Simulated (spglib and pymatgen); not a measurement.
# Eu(BO$_{2}$)$_{2}$: a form to analyse

```cif
data_B8Eu4O16
_chemical_formula_sum 'Eu4 B8 O16'
_space_group_name_H-M_alt 'Pbcn'
_space_group_IT_number 60
_space_group_name_Hall '-P 2n 2ab'
_cell_length_a 12.05897
_cell_length_b 4.34211
_cell_length_c 6.52317
_cell_angle_alpha 90.000
_cell_angle_beta 90.000
_cell_angle_gamma 90.000
loop_
_space_group_symop_operation_xyz
  'x, y, z'
  '-x, -y, -z'
  '-x+1/2, -y+1/2, z+1/2'
  'x+1/2, y+1/2, -z+1/2'
  'x+1/2, -y+1/2, -z'
  '-x+1/2, y+1/2, z'
  '-x, y, -z+1/2'
  'x, -y, z+1/2'
loop_
_atom_site_label
_atom_site_type_symbol
_atom_site_symmetry_multiplicity
_atom_site_Wyckoff_symbol
_atom_site_fract_x
_atom_site_fract_y
_atom_site_fract_z
_atom_site_occupancy
Eu1 Eu 4 c 0.00000 0.26327 0.25000 1
B1 B 8 d 0.30575 0.32858 0.12538 1
O1 O 8 d 0.40905 0.23307 0.09425 1
O2 O 8 d 0.21124 0.14789 0.14540 1
```

Problem. Compute the powder pattern for Cu Kα1 radiation (λ = 1.54056 Å).

Solution. Simulated powder pattern, Cu Kα1, λ = 1.54056 Å (kinematic, ideal powder, no thermal factors, no anomalous dispersion; the 30 strongest lines at most, above 1 %, up to 2θ = 90°):

```tsv
2θ (°)	d (Å)	I/Imax (%)	hkl
14.68	6.029	68	(200)
25.71	3.462	100	(111)
27.32	3.262	25	(002)
28.32	3.148	9.6	(102)
29.61	3.015	22	(400)
31.15	2.869	32	(202)
33.31	2.688	62	(311)
40.72	2.214	22	(402)
41.56	2.171	15	(020)
44.31	2.043	14	(220)
45.16	2.006	38	(511)
47.32	1.919	33	(113)
50.45	1.807	8.7	(022)
51.85	1.762	7.5	(420)
52.22	1.750	17	(313)
52.84	1.731	16	(222)
53.51	1.711	9.4	(602)
58.59	1.574	8.4	(204)
59.38	1.555	12	(711)
59.59	1.550	13	(422)
61.18	1.514	7.8	(513)
66.58	1.403	6.7	(131)
69.95	1.344	8.1	(622)
70.60	1.333	7.5	(331)
74.37	1.274	6.4	(224)
75.63	1.256	6.5	(911)
78.37	1.219	5.5	(531)
79.96	1.199	6.2	(133)
80.13	1.197	5.4	(424)
80.42	1.193	5.5	(315)
```

The structure is the DFT-relaxed one (GGA, GGA+U or r2SCAN) of Materials Project entry mp-540879. Worked out with spglib and pymatgen to 0.01 Å.
